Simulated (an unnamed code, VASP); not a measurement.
**Cross-check of ErAl2Ge2 between VASP and the unnamed code**

One calculation is typed for both programs; each brings its own data sets and cutoff. How far apart do they land?

Method: plane waves, with VASP 6.6.1 beside it; relaxation of cell and atoms at PBEsol, DFT+U, in the unnamed code.

In doubt: a part-filled 4f shell, where there is one, can sit in one of many states, so energies may not be the lowest and differences between runs may mislead; derivatives with an open 4f shell can jump between states, which bears on forces and vibrations.

**1. The structure**

It takes space group P-3m1 (No. 164, trigonal). Conventional cell: a = 4.222 Å, b = 4.222 Å, c = 6.566 Å, α = 90.00°, β = 90.00°, γ = 120.00°. Nearest to Er lie 6 Ge at 2.96 Å. Nearest to Al lie 4 Ge at 2.52 to 2.56 Å. Nearest to Ge lie 4 Al at 2.52 to 2.56 Å and 3 Er at 2.96 Å. Farther neighbours are not listed.

**2. The unnamed code: relaxation of cell and atoms, PBEsol, DFT+U**

The unnamed code runs on its default PAW (the set named soft_2) files.

The relaxed volume is the usual yardstick between codes: its relative difference is about their pressure difference at one cell divided by the bulk modulus.

input.yaml

```yaml
crystal:
  lattice:
    - [4.2222385088, 0.0, 0.0]
    - [-2.1111192544, 3.6565658095, 0.0]
    - [0.0, 0.0, 6.56608415]
  atoms:
    - { symbol: Er, position: [0.0, 0.0, 0.0], spin: 3.0 }
    - { symbol: Al, position: [0.66666667, 0.33333333, 0.35407818] }
    - { symbol: Al, position: [0.33333333, 0.66666667, 0.64592182] }
    - { symbol: Ge, position: [0.66666667, 0.33333333, 0.74333586] }
    - { symbol: Ge, position: [0.33333333, 0.66666667, 0.25666414] }
hamiltonian:
  xc: pbesol
  pseudopotentials: { kind: paw }
  hubbard: { sites: [{ species: Er, l: f, u_eff: 6.0 }] }
magnetization:
  spin_polarized: true
kpoints:
  mp_grid: { grid: [5, 5, 3] }
scf:
  occupations: { method: methfessel_paxton, width: 0.2 }
relax:
  f_tol: 0.01
  max_steps: 60
  cell: { stress_tol: 0.05 }
output:
  forces: true
  stress: true
```

On the command line:

```bash
$ dft run input.yaml --threads 4 --pin off --max-ram 9216MiB --backend cpu --events-out ev --progress --plain --runs-dir out
```

Numbers of over 12 decimals in the logs are rounded to 6 here.

What it wrote:

```text
Er: projections on atomic orbitals take those of the free atom [Kr 4d10] 4f12 5s2 5p6 5d0 6s2, of charge +0.00 (hamiltonian.pseudopotentials.projection_atoms); the dataset's partial waves leave at most 1.3e-4 of an orbital's norm unspanned inside its sphere
Al: projections on atomic orbitals take those of the free atom [Ne] 3s2 3p1, of charge +0.00 (hamiltonian.pseudopotentials.projection_atoms); the dataset's partial waves leave at most 3.3e-8 of an orbital's norm unspanned inside its sphere
Ge: projections on atomic orbitals take those of the free atom [Ar] 3d10 4s2 4p2, of charge +0.00 (hamiltonian.pseudopotentials.projection_atoms); the dataset's partial waves leave at most 1.2e-6 of an orbital's norm unspanned inside its sphere
Engine: dft, aarch64-unknown-linux-gnu
Pseudopotentials: kind: paw
Pseudopotential: Er, paw, valence charge 22, recommended cutoff 420 eV (normal), Er.paw
Pseudopotential: Al, paw, valence charge 3, recommended cutoff 420 eV (normal), Al.paw
Pseudopotential: Ge, paw, valence charge 14, recommended cutoff 420 eV (normal), Ge.paw
Functional definition: PBEsol
  exchange = pbesol_x
  correlation = pbesol_c
Crystal: 5 atoms, lattice volume = 101.373 Å³
Basis set: ecut = 420 eV, 1971 PW (Γ), exchange–correlation on 60×60×90 points (8 copies of the dense FFT grid, shifted against one another)
Bands: 36, of which v1, the nominal top of the filled ones, is band 28 counted from 1 (27 counted from 0)
Symmetry: 12 space group operations
Space group: P-3m1 (ITA 164), of the structure as read, at distance tolerance 4.7e-5 Å
Magnetic group: BNS 164.85 (UNI 1315), of the structure as read, at distance tolerance 4.7e-5 Å
k-points: 12 of 75
Non-local potential: Er, projectors of the file, l = 0: 3, l = 1: 2, l = 2: 2, l = 3: 3
Non-local potential: Al, projectors of the file, l = 0: 2, l = 1: 2, l = 2: 1
Non-local potential: Ge, projectors of the file, l = 0: 2, l = 1: 2, l = 2: 3, l = 3: 1
PAW form: soft (Blöchl's): semilocal exchange-correlation on the pseudo side does not see the compensation charge
PAW frozen core: Er, regenerated for the run's functional, and the local potential with it (the file was generated under x = pbe(κ = 0.804, μ = 0.219515), c = pbe(β = 0.066725))
PAW frozen core: Al, regenerated for the run's functional, and the local potential with it (the file was generated under x = pbe(κ = 0.804, μ = 0.219515), c = pbe(β = 0.066725))
PAW frozen core: Ge, regenerated for the run's functional, and the local potential with it (the file was generated under x = pbe(κ = 0.804, μ = 0.219515), c = pbe(β = 0.066725))
PAW one-centre angular grid: Er, 590 points (default); XC on 64 Gauss nodes
PAW one-centre angular grid: Al, 110 points (default); XC on 64 Gauss nodes
PAW one-centre angular grid: Ge, 590 points (default); XC on 64 Gauss nodes
Initial density: superposition of atomic densities (chi_scale 0.1, normalization cell, long waves kept (reshape's long-wave potential 0.03 eV rms))
Starting moments: Σ|m| = 3 μB on 1 of 5 sites
Initial wavefunctions: pseudopotential atomic-orbital guess
Functional: x = pbesol(κ = 0.804, μ = 0.123457), c = pbesol(β = 0.046)
SCF iter   1: F=—  HF=-21529.386576 eV  |F-HF|=—  |Δ(HF+E_count)|=         —  Δρ=1.99e-1 (↑3.38e-2 ↓1.99e-1)  dr2=6.48e1  dr2_m=7.23e0  M=0.388 μB ∫|m|=0.395 μB  β_m=0.30  ethr=3.10e-3  ⟨swp⟩=6.0  Hψ=3287  notcnv=0
preconditioner: auto → Kerker (q_TF=auto, 2.471 Å⁻¹)  [metal: Δε(μ)=0.076 eV  Ē_g=15.613 eV  σ=0.200 eV  W_gap=0.31  n_scr=22 (ndim 8)  ℏωp=27.1 eV  f_vac=0.000  D(μ)=2.47/eV (n_scr^D=22)]
spin=Collinear: Kerker preconditioning applied to the charge; magnetization (m = ρ↑ − ρ↓) channel mixes plain (no charge-response kernel on spin).
SCF iter   2: F=—  HF=-21556.256697 eV  |F-HF|=—  |Δ(HF+E_count)|=    2.69e1  S|Δr|=    0.00e0  Δρ=5.14e-1 (↑2.52e-1 ↓5.14e-1)  dr2=5.70e2  dr2_m=1.61e1  M=4.870 μB ∫|m|=4.929 μB  β_m=1.00  ethr=3.10e-3  ⟨swp⟩=7.5  Hψ=2813  notcnv=0  defer=57
SCF iter   3: F=—  HF=-21523.360980 eV  |F-HF|=—  |Δ(HF+E_count)|=    3.29e1  S|Δr|=    0.00e0  Δρ=8.50e-2 (↑8.50e-2 ↓5.58e-2)  dr2=1.84e0  dr2_m=4.39e0  M=2.559 μB ∫|m|=2.827 μB  β_m=0.30  ethr=3.10e-3  ⟨swp⟩=4.9  Hψ=2514  notcnv=0  defer=39
SCF iter   4: F=—  HF=-21526.833676 eV  |F-HF|=—  |Δ(HF+E_count)|=    3.47e0  S|Δr|=    0.00e0  Δρ=2.35e-1 (↑5.25e-2 ↓2.35e-1)  dr2=3.96e1  dr2_m=1.90e1  M=0.762 μB ∫|m|=0.850 μB  β_m=0.30  ethr=3.10e-3  ⟨swp⟩=3.1  Hψ=1763  notcnv=0  defer=30
SCF iter   5: F=—  HF=-21526.783748 eV  |F-HF|=—  |Δ(HF+E_count)|=   4.99e-2  S|Δr|=    0.00e0  Δρ=3.20e-2 (↑1.77e-2 ↓3.20e-2)  dr2=3.84e-1  dr2_m=5.53e-1  M=2.216 μB ∫|m|=2.276 μB  β_m=0.30  ethr=3.10e-3  ⟨swp⟩=3.1  Hψ=1734  notcnv=0  defer=45
SCF iter   6: F=—  HF=-21528.117179 eV  |F-HF|=—  |Δ(HF+E_count)|=    1.33e0  S|Δr|=    0.00e0  Δρ=4.83e-2 (↑1.67e-2 ↓4.83e-2)  dr2=4.41e0  dr2_m=2.45e-1  M=2.821 μB ∫|m|=2.952 μB  β_m=1.00  ethr=6.85e-4  ⟨swp⟩=2.5  Hψ=1667  notcnv=0  defer=36
SCF iter   7: F=—  HF=-21528.946847 eV  |F-HF|=—  |Δ(HF+E_count)|=   8.30e-1  S|Δr|=    0.00e0  Δρ=2.64e-2 (↑2.64e-2 ↓8.27e-3)  dr2=1.04e0  dr2_m=1.16e-1  M=2.571 μB ∫|m|=2.691 μB  β_m=0.30  ethr=6.85e-4  ⟨swp⟩=2.2  Hψ=1463  notcnv=0  defer=39
[...]
SCF iter  73: F=—  HF=-21530.875396 eV  |F-HF|=—  |Δ(HF+E_count)|=   1.22e-6  S|Δr|=    0.00e0  Δρ=9.26e-6 (↑4.09e-6 ↓9.26e-6)  dr2=1.58e-7  dr2_m=7.88e-9  M=2.087 μB ∫|m|=2.131 μB  β_m=0.46  ethr=8.64e-11  ⟨swp⟩=4.4  Hψ=4546  notcnv=0  defer=28
SCF iter  74: F=—  HF=-21530.875396 eV  |F-HF|=—  |Δ(HF+E_count)|=   3.49e-7  S|Δr|=    0.00e0  Δρ=3.78e-6 (↑4.41e-7 ↓3.78e-6)  dr2=6.70e-9  dr2_m=3.56e-9  M=2.087 μB ∫|m|=2.131 μB  β_m=0.95  ethr=8.64e-11  ⟨swp⟩=2.1  Hψ=6702  notcnv=0
SCF iter  75: F=-21530.875397 eV  HF=-21530.875397 eV  |F-HF|=4.42e-8  |Δ(HF+E_count)|=   7.01e-7  S|Δr|=    0.00e0  Δρ=2.22e-6 (↑5.22e-7 ↓2.22e-6)  dr2=3.68e-9  dr2_m=1.23e-9  M=2.087 μB ∫|m|=2.131 μB  ethr=1.20e-11  ⟨swp⟩=6.1  Hψ=7747  notcnv=0
SCF 4 converged in 75 iterations: F = -21530.875397 eV  dr2 = 3.68e-9
iter 1 solved again at ethr=1.16e-8 eV; its pass at ethr=3.10e-3 eV (dr2=6.48e-6 eV) is discarded
SCF iter   1: F=—  HF=-21530.901198 eV  |F-HF|=—  |Δ(HF+E_count)|=         —  Δρ=1.46e-6 (↑6.00e-7 ↓1.46e-6)  dr2=3.53e-9  dr2_m=3.56e-10  M=2.139 μB ∫|m|=2.184 μB  β_m=0.30  ethr=1.16e-8  ⟨swp⟩=4.5  Hψ=12500  notcnv=0
preconditioner: auto → Kerker (q_TF=auto, 2.458 Å⁻¹)  [metal: Δε(μ)=0.056 eV  Ē_g=16.365 eV  σ=0.100 eV  W_gap=0.14  n_scr=22 (ndim 8)  ℏωp=26.7 eV  f_vac=0.004  D(μ)=1.75/eV (n_scr^D=8)]
spin=Collinear: Kerker preconditioning applied to the charge; magnetization (m = ρ↑ − ρ↓) channel mixes plain (no charge-response kernel on spin).
SCF iter   2: F=-21530.901198 eV  HF=-21530.901198 eV  |F-HF|=1.20e-9  |Δ(HF+E_count)|=   3.47e-9  Δρ=1.55e-6 (↑4.02e-7 ↓1.55e-6)  dr2=2.88e-9  dr2_m=4.60e-10  M=2.139 μB ∫|m|=2.184 μB  ethr=6.30e-12  ⟨swp⟩=5.2  Hψ=6626  notcnv=0
SCF 5 converged in 2 iterations: F = -21530.901198 eV  dr2 = 2.88e-9
iter 1 solved again at ethr=5.12e-12 eV; its pass at ethr=1.79e-6 eV (dr2=2.87e-9 eV) is discarded
SCF iter   1: F=—  HF=-21530.901198 eV  |F-HF|=—  |Δ(HF+E_count)|=         —  Δρ=1.55e-6 (↑4.02e-7 ↓1.55e-6)  dr2=2.87e-9  dr2_m=4.60e-10  M=2.139 μB ∫|m|=2.184 μB  ethr=5.12e-12  ⟨swp⟩=1.1  Hψ=9132  notcnv=0
spin=Collinear: Kerker preconditioning applied to the charge; magnetization (m = ρ↑ − ρ↓) channel mixes plain (no charge-response kernel on spin).
SCF iter   2: F=—  HF=-21530.901211 eV  |F-HF|=—  |Δ(HF+E_count)|=   1.29e-5  Δρ=8.96e-5 (↑8.96e-5 ↓7.59e-5)  dr2=1.47e-4  dr2_m=9.31e-7  M=2.133 μB ∫|m|=2.178 μB  ethr=1.79e-6  ⟨swp⟩=1.9  Hψ=7608  notcnv=0
SCF iter   3: F=—  HF=-21530.901197 eV  |F-HF|=—  |Δ(HF+E_count)|=   1.32e-5  Δρ=2.55e-5 (↑9.48e-6 ↓2.55e-5)  dr2=1.75e-6  dr2_m=8.22e-8  M=2.141 μB ∫|m|=2.186 μB  ethr=3.66e-7  ⟨swp⟩=1.9  Hψ=4069  notcnv=0
SCF iter   4: F=-21530.901199 eV  HF=-21530.901199 eV  |F-HF|=6.18e-10  |Δ(HF+E_count)|=   1.44e-6  Δρ=2.09e-6 (↑2.09e-6 ↓1.45e-6)  dr2=3.18e-9  dr2_m=5.36e-10  M=2.139 μB ∫|m|=2.184 μB  ethr=1.79e-10  ⟨swp⟩=2.5  Hψ=6038  notcnv=0
WARN: a single-point calculation of the run's input, under the relaxation's own `scf.mixing.negative_modes` where the relaxation goes by `scf.lower_state_search: light` itself or types `scf.max_iter`, was made at the relaxed geometry, from the atoms, in 143 SCF iterations in all. It converged +0.0 meV from the relaxation's final energy, with moments (2.07, 0.00, 0.00, 0.00, 0.00 Bohr magnetons, atom by atom), which d [...]
SCF converged after 10 iterations
Stability not checked: this state was not tested for a lower state beside it, because cold or Methfessel-Paxton smearing, or corrected tetrahedra, fill the levels in a way that the test cannot read (fill_not_monotonic; see scf.lower_state_search)
Magnetization: 2.0867 μB (29.0434 up, 26.9566 down)
Absolute magnetization: 2.1238 μB (∫|ρ↑−ρ↓|, with the PAW one-centre terms)
Spin contamination: 0.0181 ħ² per cell (⟨S²⟩ above its minimum at these occupations)
Per-site moments (μB) at R_I (Å): [(2.068429, 1.233200), (-0.000325208, 1.045939), (-0.000325208, 1.045939), (0.00304764, 1.045939), (0.00304764, 1.045939)]
Free energy (F): -21530.875421 eV
Harris-Foulkes:  -21530.875421 eV  (|F-HF|=3.64e-12)
Internal energy: -21530.878900 eV  (E = F + TS)
E sigma→0 (E₀):  -21530.876291 eV
Entropy (-TS):   0.003479 eV (0.696 meV/atom)
Fermi energy:    9.516102 eV
--- Per-component energies (eV) ---
  E_band       = -257.181149
  E_kinetic    = 642.713996
  E_local      = -10624.735673  (includes V_loc(G=0)·N_el)
  E_nonlocal   = 1564.881540
  E_hartree    = 4702.166217
  E_xc         = -420.027253
  E_vxc        = -412.230494  (∫ρ·V_xc dr)
  E_hubbard    = 0.316606  (on-site DFT+U / exact-exchange correction)
  E_vhub       = -35.058008  (the Hubbard potential's part of the band-sum identity)
  E_paw        = -11901.212422  (= ΣΔE_a)
  E_vpaw       = -797.085690  (= ΣTr[D̂ρ^β])
  E_aug_tail   = 0.000601  (compensation charges beyond the density's cutoff)
  E_ewald      = -5497.825371
  E_core_change = 2.842859  (= ΣΔE_core)
  E_smearing   = 0.003479  (= −TS)
  E_closure    = -0.000000  (closes the sum)
  Σ components = -21530.875421   (vs F -21530.875421, Δ=0.00e0)
--- Forces (eV/Å), atoms counted from 1 ---
  atom   1  Er    -0.00000000     0.00000000     0.00000000
  atom   2  Al     0.00000000    -0.00000000     0.00039248
  atom   3  Al     0.00000000     0.00000000    -0.00039248
  atom   4  Ge     0.00000000    -0.00000000    -0.00005713
  atom   5  Ge     0.00000000     0.00000000     0.00005713
  max |Σ_I F_I| component: 1.85e-17 eV/Å
--- Stress (GPa, compression-positive) ---
        0.006988      -0.000000       0.000000
        0.000000       0.006988       0.000000
        0.000000       0.000000       0.044641
  P = ⅓ Tr σ = 0.0195 GPa (0.195 kbar)
--- Relaxed structure (6 steps of the walk, 6 accepted, 1 SCFs on fresh bases) ---
  F+E_penalty+E_count = -21530.87542118 eV   max|allowed force component| = 3.925e-4 eV/Å   (the final SCF, on the basis selected at the relaxed cell)
  cell:  # Å, volume = 104.6468 Å³
    - [4.181488, 0.0, 0.0]
    - [-2.090744, 3.621275, 5.7999590423128834e-18]
    - [0.0, 1.0414968886833036e-17, 6.910886]
  atoms:
    - { symbol: Er, position: [0, 0, -1.0567780956488701e-19] }
    - { symbol: Al, position: [0.666667, 0.333333, 0.367330] }
    - { symbol: Al, position: [0.333333, 0.666667, 0.632670] }
    - { symbol: Ge, position: [0.666667, 0.333333, 0.744850] }
    - { symbol: Ge, position: [0.333333, 0.666667, 0.255150] }
```

It took 2.3 min on 4 threads of Arm Neoverse V1, shared host; peak memory 0.89 GiB.

(Continued in part 2 of 3.)

[Lines on the potential files, build, host, timing and source positions are cut from VASP's logs without a mark.]

[Logs are printed without paths, hosts, clocks, repeated set-up lines and the standing remarks that a program may print on its own settings, such as how far it seeks lower states.]

[Hosts, paths, dates, database ids (printed as entryN), source tags and the programs' standing remarks are cut or masked in the printed files.]
